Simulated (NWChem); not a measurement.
```csv
,SMILES,formula,geometry optimised at
A,[SiH2]1CC[SiH2]1,C2H8Si2,B3LYP/6-31G* (spherical d)
B,C#C[SiH2]CF,C3H5FSi,PBE0/def2-SVP
C,C1=CCC=C1,C5H6,B3LYP/6-31G* (spherical d)
D,C1[SiH2]C[SiH2]1,C2H8Si2,B3LYP/6-31G* (spherical d)
```

Task: Rank by dipole moment, lowest first, as NWChem gives it at PBE/def2-TZVP. Flexible species stand in one conformer each, which need not be the lowest.

Result: D (0.23 D), C (0.50 D), A (0.78 D), B (1.26 D)
